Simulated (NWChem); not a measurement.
System meant: GaP$_{2}$H$_{5}$; SMILES [GaH]([PH2])[PH2]

Input file for NWChem:

```
start job
memory heap 200 mb stack 900 mb global 1100 mb
geometry units angstroms noautoz
  Ga    -0.586425     0.006001     0.076450
  H     -2.170381    -0.050985     0.042929
  P      0.610708    -2.001816    -0.093616
  H     -0.160880    -2.666925     0.902538
  H      1.656644    -1.622560     0.795336
  P      0.465700     2.090560    -0.125308
  H      1.534376     1.799983     0.770022
  H     -0.352357     2.715198     0.859898
end
basis spherical
  * library def2-svp
end
dft
  xc b3lyp
  iterations 4
  mulliken
end
task dft energy
```

End of the output:

```
    Atom       Charge   Shell Charges
 -----------   ------   -------------------------------------------------------
    1 Ga  31    31.02   2.00  2.00  1.95  0.80  0.35  5.99  5.84  1.06  0.80  7.76  2.04  0.45
    2 H    1     1.09   0.60  0.47  0.02
    3 P   15    14.85   2.00  1.95  0.90  0.55  5.81  1.52  2.02  0.10
    4 H    1     1.04   0.63  0.36  0.05
    5 H    1     1.05   0.64  0.36  0.05
    6 P   15    14.85   2.00  1.95  0.90  0.55  5.81  1.52  2.02  0.10
    7 H    1     1.05   0.64  0.36  0.05
    8 H    1     1.04   0.63  0.36  0.05

 center of mass
 --------------
 x =  -0.04316395 y =  -0.04855497 z =   0.00000000

 moments of inertia (a.u.)
 ------------------
        1013.106862393905          -0.000000974140           0.000000000000
          -0.000000974140        1185.934847818248           0.000000000000
           0.000000000000           0.000000000000         197.565155581810

     Multipole analysis of the density
     ---------------------------------

     L   x y z        total         alpha         beta         nuclear
     -   - - -        -----         -----         ----         -------
     0   0 0 0     -0.000000    -33.000000    -33.000000     66.000000

     1   1 0 0     -0.059757     -0.029879     -0.029879     -0.000000
     1   0 1 0      0.538039      0.269019      0.269019     -0.000000
     1   0 0 1     -0.000000     -0.000000     -0.000000     -0.000000

     2   2 0 0    -35.334132    -69.913423    -69.913423    104.492715
     2   1 1 0      0.685369     -2.147798     -2.147798      4.980965
     2   1 0 1      0.000000      0.000000      0.000000      0.000000
     2   0 2 0    -33.633519    -22.626148    -22.626148     11.618777
     2   0 1 1      0.000000      0.000000      0.000000      0.000000
     2   0 0 2    -37.133633   -279.503336   -279.503336    521.873039

 ------------------------------------------------------------------------
 dft energy failed                                                                                  0
 ------------------------------------------------------------------------
 ------------------------------------------------------------------------
  current input line :
    21: task dft energy
 ------------------------------------------------------------------------
 ------------------------------------------------------------------------
 This type of error is most commonly associated with calculations not reaching convergence criteria
 ------------------------------------------------------------------------
 For more information see the NWChem manual at https://nwchemgit.github.io

0:dft energy failed:Received an Error in Communication
```

Task: Find the fault in this run and fix the input.

Result: Convergence was not reached. Cause: the SCF was allowed too few iterations. This input runs:
```
start job
memory heap 200 mb stack 900 mb global 1100 mb
geometry units angstroms noautoz
  Ga    -0.586425     0.006001     0.076450
  H     -2.170381    -0.050985     0.042929
  P      0.610708    -2.001816    -0.093616
  H     -0.160880    -2.666925     0.902538
  H      1.656644    -1.622560     0.795336
  P      0.465700     2.090560    -0.125308
  H      1.534376     1.799983     0.770022
  H     -0.352357     2.715198     0.859898
end
basis spherical
  Ga library def2-svp
  H library def2-svp
  P library def2-svp
end
dft
  xc b3lyp
  iterations 150
  mulliken
end
task dft energy
```
It converges to -2610.20132 Ha (B3LYP/def2-SVP).
